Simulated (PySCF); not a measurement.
Gas-phase reaction: 2 GeF3 + 3 GeCl2 + 2 H → 2 GeHCl3 + 3 GeF2

Computed with PySCF and rigid-rotor harmonic-oscillator thermochemistry at 1 bar. † marks an energy on the PBE0/def2-TZVP geometry and frequencies. MP2 and CCSD(T) freeze the core. Open shells (unrestricted): GeF3 (multiplicity 2), H (multiplicity 2); the rest are closed-shell singlets. Ge: all electrons, no relativistic terms. GeF3: computed as isolated molecules; such fragments, hydroxides, amides, oligomers or adducts are transient or little studied in the gas. MP2 isn't extrapolated to the basis-set limit. CCSD(T) isn't extrapolated to the basis-set limit.

| level | ΔH°(298 K), kJ |
|---|---|
| CCSD(T)/def2-SVP† | -750 |
| CCSD(T)/def2-TZVPP† | -765 |
| M06-2X/def2-TZVP† | … |
| MP2/def2-SVP† | -733 |
| MP2/def2-TZVPP† | … |

Question: Complete the blanks.

Answer: 
- M06-2X/def2-TZVP†, ΔH°(298 K), kJ: -721
- MP2/def2-TZVPP†, ΔH°(298 K), kJ: -748
